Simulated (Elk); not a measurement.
# Optical conductivity and Kerr rotation of ZnFe3B, part 2 of 2

Aim: the polar Kerr rotation of ZnFe3B from the optical conductivity tensor.

Elk 11.2.3 (patched build); PBE; all-electron APW+lo, Dirac cores, scalar-relativistic bands with second-variational spin-orbit coupling.

So far. Step 2 (Ground state with spin–orbit coupling): After 30 cycles the largest moment stands at 1.82 μB.

The structure was built from a prototype and need not be the compound's stable phase.

### Step 4. Optics with a broadening of 0.20 eV

The broadening stands for the lifetime of the excited states; it lowers and widens the peaks.

elk.in reads:

```
tasks
  121
  122

xctype
  20

rgkmax
  7.0

nempty
  14

swidth
  0.0075

reducebf
  0.5

epsengy
  1e-05

maxscl
  100

lmaxi
  3

spinpol
  .true.

spinorb
  .true.

cmagz
  .true.

intraband
  .false.

sppath
  './'

avec
  7.25350019032 0.00000000000 0.00000000000
  0.00000000000 7.25350019032 0.00000000000
  0.00000000000 0.00000000000 7.25350019032

atoms
  3
  'Zn.in'
  1
  0.0000000000 0.0000000000 0.0000000000   0.000000 0.000000 0.000000
  'Fe.in'
  3
  0.0000000000 0.5000000000 0.5000000000   0.000000 0.000000 -0.000140
  0.5000000000 0.0000000000 0.5000000000   0.000000 0.000000 -0.000140
  0.5000000000 0.5000000000 0.0000000000   0.000000 0.000000 -0.000140
  'B.in'
  1
  0.5000000000 0.5000000000 0.5000000000   0.000000 0.000000 0.000000

ngridk
  10 10 10

wplot
  240 100 0
  0.00000 0.30000

optcomp
  1 1
  1 2
  3 3
```

The run is started by

```bash
OMP_NUM_THREADS=4 elk
```

Numbers of over 12 decimals in the logs are rounded to 6 here.

Log:

```text
┌─────────────────────────────────┐
│ Elk code version 11.2.3 started │
└─────────────────────────────────┘

Info(readinput): the functional depends on the density's gradient
 muffin-tin radial points multiplied by    2.00000
 (not where nrmtscf is given)

┌────────────────────┐
│ Current task : 121 │
└────────────────────┘

Info(checkmt): changed muffin-tin radius of species 2 (Fe) from   2.4000 to   2.0439
Info(checkmt): changed muffin-tin radius of species 3 (B) from   1.8000 to   1.5329

Info(dielectric):
 dielectric tensor written to EPSILON_ij.OUT
 optical conductivity written to SIGMA_ij.OUT
 for components
  i = 1, j = 1
  i = 1, j = 2
  i = 3, j = 3

┌────────────────────┐
│ Current task : 122 │
└────────────────────┘

Warning(chksvso): spin-orbit splittings by the second variation are low [figures from our tests cut]: local-orbitals by j (lorbdm 7 and 8, zora) mend levels alone

Info(dielectric):
 dielectric tensor written to EPSILON_ij.OUT
 optical conductivity written to SIGMA_ij.OUT
 for components
  i = 1, j = 1
  i = 1, j = 2

Info(moke):
 complex Kerr angle in degrees written to KERR.OUT

┌──────────────────┐
│ Elk code stopped │
└──────────────────┘
```

Elapsed: 92 s, on 4 threads of Arm Neoverse V2, shared host; peak memory 0.05 GiB; 6.2 min of CPU time.

Intraband term left out, so in a metal the low energies lack the Drude part. Table of polar Kerr angle by photon energy; values in degrees:

| photon energy (eV) | rotation | ellipticity |
| --- | --- | --- |
| 0.00 | 0 | 0 |
| 0.25 | 0.419 | -0.0678 |
| 0.50 | 0.391 | 0.0985 |
| 0.75 | 0.296 | 0.0847 |
| 1.00 | 0.261 | 0.0339 |
| 1.25 | 0.329 | -0.0142 |
| 1.50 | 0.370 | 0.0237 |
| 1.75 | 0.433 | 0.0268 |
| 2.00 | 0.499 | 0.129 |
| 2.25 | 0.455 | 0.269 |
| 2.50 | 0.413 | 0.323 |
| 2.75 | 0.324 | 0.407 |
| 3.00 | 0.228 | 0.414 |
| 3.25 | 0.134 | 0.449 |
| 3.50 | -0.0138 | 0.363 |
| 3.75 | 6.1e-4 | 0.263 |
| 4.00 | 8.7e-4 | 0.241 |
| 4.25 | -0.00926 | 0.228 |
| 4.50 | -0.0307 | 0.174 |
| 4.75 | -0.0371 | 0.181 |
| 5.00 | -0.0710 | 0.121 |
| 5.25 | -0.0453 | 0.0795 |
| 5.50 | -0.0369 | 0.0330 |
| 5.75 | -0.00436 | 0.0257 |
| 6.00 | 0.0374 | -0.00487 |
| 6.25 | 0.0609 | 0.0313 |
| 6.50 | 0.0494 | 0.0334 |
| 6.75 | 0.0154 | 0.0223 |
| 7.00 | 0.0895 | -0.0751 |
| 7.25 | 0.176 | 0.0125 |
| 7.50 | 0.0725 | 0.0502 |
| 7.75 | 0.132 | -0.0118 |
| 8.00 | 0.183 | 0.0612 |

Intraband term left out, so in a metal the low energies lack the Drude part. Optical conductivity against photon energy:

| photon energy (eV) | Re sigma xx (S/cm) | Im sigma xx (S/cm) | Re sigma xy (S/cm) | Im sigma xy (S/cm) | Re sigma zz (S/cm) | Im sigma zz (S/cm) |
| --- | --- | --- | --- | --- | --- | --- |
| 0.00 | 2625 | 0 | -216 | 0 | 2639 | 0 |
| 0.25 | 2703 | -626 | -180 | -51.2 | 2691 | -617 |
| 0.50 | 2840 | -1464 | -148 | -47.5 | 2831 | -1465 |
| 0.75 | 3798 | -2407 | -159 | -33.4 | 3788 | -2409 |
| 1.00 | 5258 | -2556 | -173 | -39.7 | 5240 | -2567 |
| 1.25 | 6477 | -1377 | -219 | -96.6 | 6485 | -1394 |
| 1.50 | 6645 | -233 | -175 | -174 | 6653 | -237 |
| 1.75 | 6149 | 630 | -133 | -199 | 6152 | 625 |
| 2.00 | 5561 | 859 | -73.9 | -218 | 5569 | 860 |
| 2.25 | 5392 | 776 | -13.7 | -212 | 5391 | 779 |
| 2.50 | 5361 | 1090 | 29.6 | -199 | 5362 | 1087 |
| 2.75 | 5035 | 1232 | 74.0 | -159 | 5035 | 1229 |
| 3.00 | 4740 | 1401 | 87.9 | -110 | 4746 | 1402 |
| 3.25 | 4174 | 1340 | 88.7 | -68.6 | 4176 | 1341 |
| 3.50 | 3862 | 790 | 62.8 | -34.7 | 3864 | 791 |
| 3.75 | 4154 | 341 | 41.1 | -36.4 | 4156 | 344 |
| 4.00 | 4458 | 397 | 40.8 | -35.5 | 4457 | 400 |
| 4.25 | 4332 | 560 | 39.1 | -27.8 | 4329 | 562 |
| 4.50 | 4118 | 301 | 27.9 | -18.1 | 4115 | 302 |
| 4.75 | 4213 | -244 | 26.0 | -24.0 | 4212 | -245 |
| 5.00 | 4786 | -813 | 27.3 | -17.6 | 4783 | -812 |
| 5.25 | 5942 | -600 | 24.9 | -12.8 | 5941 | -601 |
| 5.50 | 6544 | 228 | 16.8 | 0.851 | 6542 | 227 |
| 5.75 | 6317 | 959 | 7.48 | -3.64 | 6317 | 959 |
| 6.00 | 6428 | 1329 | -7.57 | -9.57 | 6425 | 1326 |
| 6.25 | 5849 | 1864 | 1.64 | -19.4 | 5851 | 1861 |
| 6.50 | 5967 | 1684 | 2.55 | -16.7 | 5969 | 1683 |
| 6.75 | 6032 | 2302 | 4.88 | -6.31 | 6034 | 2303 |
| 7.00 | 5539 | 2528 | -24.4 | -18.7 | 5540 | 2528 |
| 7.25 | 5475 | 2648 | -5.25 | -45.2 | 5473 | 2647 |
| 7.50 | 5142 | 2865 | 10.2 | -18.5 | 5145 | 2865 |
| 7.75 | 5010 | 2926 | -5.03 | -30.1 | 5009 | 2929 |
| 8.00 | 4728 | 3138 | 13.5 | -39.6 | 4724 | 3140 |

### Step 5. Optics with a broadening of 0.30 eV

The broadening stands for the lifetime of the excited states; it lowers and widens the peaks.

elk.in: that of step 4 with these lines changed.

```diff
@@ -14,3 +14,3 @@
 swidth
-  0.0075
+  0.011
```

The run is started by

```bash
OMP_NUM_THREADS=4 elk
```

Log:

```text
┌─────────────────────────────────┐
│ Elk code version 11.2.3 started │
└─────────────────────────────────┘

Info(readinput): the functional depends on the density's gradient
 muffin-tin radial points multiplied by    2.00000
 (not where nrmtscf is given)

┌────────────────────┐
│ Current task : 121 │
└────────────────────┘

Info(checkmt): changed muffin-tin radius of species 2 (Fe) from   2.4000 to   2.0439
Info(checkmt): changed muffin-tin radius of species 3 (B) from   1.8000 to   1.5329

Info(dielectric):
 dielectric tensor written to EPSILON_ij.OUT
 optical conductivity written to SIGMA_ij.OUT
 for components
  i = 1, j = 1
  i = 1, j = 2
  i = 3, j = 3

┌────────────────────┐
│ Current task : 122 │
└────────────────────┘

Warning(chksvso): spin-orbit splittings by the second variation are low [figures from our tests cut]: local-orbitals by j (lorbdm 7 and 8, zora) mend levels alone

Info(dielectric):
 dielectric tensor written to EPSILON_ij.OUT
 optical conductivity written to SIGMA_ij.OUT
 for components
  i = 1, j = 1
  i = 1, j = 2

Info(moke):
 complex Kerr angle in degrees written to KERR.OUT

┌──────────────────┐
│ Elk code stopped │
└──────────────────┘
```

Elapsed: 92 s, on 4 threads; peak memory 0.05 GiB; 6.2 min of CPU time.

Intraband term left out, so in a metal the low energies lack the Drude part. Polar Kerr angle against photon energy; values in degrees:

| photon energy (eV) | rotation | ellipticity |
| --- | --- | --- |
| 0.0 | 0 | 0 |
| 0.2 | 0.314 | -0.118 |
| 0.4 | 0.379 | -0.0146 |
| 0.6 | 0.340 | 0.0488 |
| 0.8 | 0.302 | 0.0487 |
| 1.0 | 0.288 | 0.0239 |
| 1.2 | 0.315 | -1.4e-4 |
| 1.4 | 0.353 | 0.0111 |
| 1.6 | 0.380 | 0.0271 |
| 1.8 | 0.426 | 0.0582 |
| 2.0 | 0.457 | 0.129 |
| 2.2 | 0.444 | 0.215 |
| 2.4 | 0.405 | 0.271 |
| 2.6 | 0.364 | 0.327 |
| 2.8 | 0.296 | 0.369 |
| 3.0 | 0.230 | 0.384 |
| 3.2 | 0.160 | 0.397 |
| 3.4 | 0.0697 | 0.375 |
| 3.6 | 0.0220 | 0.306 |
| 3.8 | 0.0194 | 0.260 |
| 4.0 | 0.0138 | 0.238 |
| 4.2 | 0.00353 | 0.221 |
| 4.4 | -0.0143 | 0.198 |
| 4.6 | -0.0156 | 0.176 |
| 4.8 | -0.0334 | 0.161 |
| 5.0 | -0.0470 | 0.123 |
| 5.2 | -0.0383 | 0.0894 |
| 5.4 | -0.0304 | 0.0630 |
| 5.6 | -0.00978 | 0.0383 |
| 5.8 | 0.00732 | 0.0252 |
| 6.0 | 0.0341 | 0.0142 |
| 6.2 | 0.0528 | 0.0259 |
| 6.4 | 0.0512 | 0.0327 |
| 6.6 | 0.0456 | 0.0293 |
| 6.8 | 0.0380 | 0.00246 |
| 7.0 | 0.0832 | -0.0309 |
| 7.2 | 0.131 | 3.9e-4 |
| 7.4 | 0.116 | 0.0429 |
| 7.6 | 0.101 | 0.0202 |
| 7.8 | 0.137 | 0.0163 |
| 8.0 | 0.156 | 0.0542 |

### Step 6. Another try

A slip in the input shows what the program catches and what it lets pass.

elk.in reads:

```
tasks
  0

xctype
  20

rgkmax
  7.0

nempty
  14

swidth
  0.003

reducebf
  0.5

epsengy
  1e-05

maxscl
  50

lmaxi
  3

spinpol
  .true.

spinorb
  .true.

cmagz
  .true.

sppath
  './'

avec
  7.25350019032 0.00000000000 0.00000000000
  0.00000000000 7.25350019032 0.00000000000
  0.00000000000 0.00000000000 7.25350019032

atoms
  3
  'Zn.in'
  1
  0.0000000000 0.0000000000 0.0000000000   0.000000 0.000000 0.000000
  'Fe.in'
  3
  0.0000000000 0.5000000000 0.5000000000   0.000000 0.000000 -0.140000
  0.5000000000 0.0000000000 0.5000000000   0.000000 0.000000 -0.140000
  0.5000000000 0.5000000000 0.0000000000   0.000000 0.000000 -0.140000
  'B.in'
  1
  0.5000000000 0.5000000000 0.5000000000   0.000000 0.000000 0.000000

ngridk
  1 1 1
```

The run is started by

```bash
OMP_NUM_THREADS=4 elk
```

Log:

```text
Warning(chksvso): spin-orbit splittings by the second variation are low [figures from our tests cut]: local-orbitals by j (lorbdm 7 and 8, zora) mend levels alone
Warning(gndstate): failed to reach self-consistency after 50 loops
Warning(gndstate): core states of species 3 leak from the muffin-tin :   0.4527134599E-03

--- INFO.OUT ---
┌─────────────────────────┐
│ Elk code version 11.2.3 │
└─────────────────────────┘

All units are atomic (Hartree, Bohr, etc.)

┌─────────────────────────────────────────────────┐
│ Ground-state run starting from atomic densities │
└─────────────────────────────────────────────────┘

Lattice vectors :
   7.253500190       0.000000000       0.000000000
   0.000000000       7.253500190       0.000000000
   0.000000000       0.000000000       7.253500190

Species : 1 (Zn)
 muffin-tin radius :    2.400000000
 atomic positions (lattice), magnetic fields (Cartesian) :
  1 :   0.00000000  0.00000000  0.00000000    0.00000000  0.00000000  0.00000000

Species : 2 (Fe)
 muffin-tin radius :    2.043857197
 atomic positions (lattice), magnetic fields (Cartesian) :
  1 :   0.00000000  0.50000000  0.50000000    0.00000000  0.00000000 -0.14000000
  2 :   0.50000000  0.00000000  0.50000000    0.00000000  0.00000000 -0.14000000
  3 :   0.50000000  0.50000000  0.00000000    0.00000000  0.00000000 -0.14000000

Species : 3 (B)
 muffin-tin radius :    1.532892898
 atomic positions (lattice), magnetic fields (Cartesian) :
  1 :   0.50000000  0.50000000  0.50000000    0.00000000  0.00000000  0.00000000

Total number of atoms per unit cell :    5
Total muffin-tin volume :    180.2841302
 ratio of muffin-tin to unit cell volume :   0.4724051448

Spin treatment :
 spin-polarised
 spin-orbit coupling
 global magnetic field (Cartesian) :    0.000000000       0.000000000       0.000000000
 collinear magnetisation in z-direction

Number of Bravais lattice symmetries :   48
Number of crystal symmetries         :    8
Crystal has inversion symmetry
Real symmetric eigensolver will be used

k-point grid :      1     1     1
k-point offset :    0.000000000       0.000000000       0.000000000
k-point set is reduced with full crystal symmetry group
Total number of k-points :        1

Muffin-tin radius times maximum |G+k| :    7.000000000
 using average radius
Maximum |G+k| for APW functions       :    3.477581945
Maximum (1/2)|G+k|²                   :    6.046788094
Maximum |G| for potential and density :    12.00000000
Constant for pseudocharge density :    7
 order of it for each species :   14  14  14
 order of it for pair densities of each species (exact exchange by exxq0 0: 14) :   14  10   4
Radial integration step length :    1

G-vector grid sizes :     28    28    28
Number of G-vectors :    11067

Maximum angular momentum used for
 APW functions            :    8
 outer part of muffin-tin :    6

Number of empty states         :     70
Total number of valence states :    210
Total number of core states    :     44

Third-order local-orbitals added for an l without core states : T
Total number of local-orbitals :     98

Exchange-correlation functional :     20     0     0
 Perdew-Burke-Ernzerhof, Phys. Rev. Lett. 77, 3865 (1996)
 gradient requirement :    1
 generalised gradient approximation (GGA)

Smearing type :    3
 Fermi-Dirac
Smearing width :   0.3000000000E-02
Effective electronic temperature (K) :    947.3250744

Mixing type :    3
 Broyden mixing, J. Phys. A: Math. Gen. 17, L317 (1984)

Kohn-Sham potential initialised from atomic data

┌──────────────────────────────┐
│ Self-consistent loop started │
└──────────────────────────────┘

[... earlier loops left out ...]

┌──────────────────┐
│ Loop number : 50 │
└──────────────────┘

Reached self-consistent loops maximum

Energies :
 Fermi                       :     0.321121
 sum of occupied eigenvalues :     -3246.6555151290
 electron kinetic            :      5724.8916848504
 core electron kinetic       :      5086.4127809847
 Coulomb                     :     -11120.209906217
 Coulomb potential           :     -8654.9651760927
 nuclear-nuclear             :     -950.08308526758
 electron-nuclear            :     -11715.850423623
 Hartree                     :      1545.7236026734
 Madelung                    :     -6792.7273181709
 xc potential                :     -315.99177475266
 xc effective B-field        :    -0.590248
 external B-field            :      0.000000
 exchange                    :     -238.55454342842
 correlation                 :     -5.255770
 electron entropic           :    -0.50797165200834E-06
 total energy                :     -5639.1285352288
 (external B-field energy excluded from total)

Density of states at Fermi energy :   0.3799716155E-02
 (states/Hartree/unit cell)

Estimated indirect band gap :   0.8047519317E-01
 from k-point 1 to k-point 1
Estimated direct band gap   :   0.8047519317E-01
 at k-point 1

Charges :
 core                        :    44.00000000
 valence                     :    69.00000000
 interstitial                :    7.970844513
 muffin-tins (core leakage)
  species : 1 (Zn)
   atom 1                    :    28.88155945     (  0.8116145084E-04)
  species : 2 (Fe)
   atom 1                    :    24.17583724     ( -0.2165684556E-06)
   atom 2                    :    24.17583724     ( -0.2165684556E-06)
   atom 3                    :    24.17593666     ( -0.2165690400E-06)
  species : 3 (B)
   atom 1                    :    3.619984890     (  0.4527134599E-03)
 total in muffin-tins        :    105.0291555
 total calculated charge     :    112.9992179
 total charge                :    113.0000000
[...]
Moments :
 interstitial                :   0.2123423236E-01
 muffin-tins
  species : 1 (Zn)
   atom 1                    :  -0.3706539966E-01
  species : 2 (Fe)
   atom 1                    :    3.017998135
   atom 2                    :    3.017998135
   atom 3                    :    3.018099717
  species : 3 (B)
   atom 1                    :  -0.4242393986E-01
 total in muffin-tins        :    8.974606648
 total moment                :    8.995840880

┌──────────────────────────────┐
│ Self-consistent loop stopped │
└──────────────────────────────┘

Warning : core states of species 3 leak from the muffin-tin :   0.4527134599E-03

Wrote STATE.OUT
```

The job ended after 39 s (4 threads; peak memory 0.42 GiB).

No converged result was reached; the numbers in the log don't describe the system.

The fault put into the input: one k-point for a small cell.

After 50 loops the RMS change of the potential stands at 2e-04 Ha, and it does not fall steadily.

A single point can't sample the zone of a small cell; the mesh must follow the cell's size.

### Step 7. The strongest peak

The largest local extreme of the rotation above 1.5 eV, for majority spin along +z:

| broadening (eV) | energy (eV) | rotation (°) | ellipticity (°) | rotation at 1.96 eV (°) |
| --- | --- | --- | --- | --- |
| 0.20 | 2.07 | 0.508 | 0.175 | 0.491 |
| 0.30 | 2.04 | 0.459 | 0.146 | 0.454 |

### Step 8. Results

| Quantity | Value |
| --- | --- |
| net spin moment | 5.17 μB a cell |
| strongest peak above 1.5 eV | 0.51° at 2.1 eV |
| rotation at 1.96 eV | 0.49° |

Above 1.5 eV the rotation peaks at 2.07 eV, with 0.51° for majority spin along +z at a broadening of 0.20 eV. The run's majority spin points along +z; the magnetisation points the other way, and the angle changes sign with it. The intraband (Drude) term is left out, which matters in a metal: most under about 1.5 eV, and higher wherever the diagonal response is small. These are independent-particle spectra on a 10×10×10 mesh, not shown converged.

[Logs and program files are shortened in this print: banners, set-up blocks, solver, clock and traceback lines can be left out without a mark of their own.]

[Logs are printed without paths, hosts, clocks, repeated set-up lines and the standing remarks that a program may print on its own settings, such as how far it seeks lower states.]

[Hosts, paths, dates, database ids (printed as entryN), source tags and the programs' standing remarks are cut or masked in the printed files.]

[Where a cell is said to come from a database of computed structures, the database is the Materials Project.]
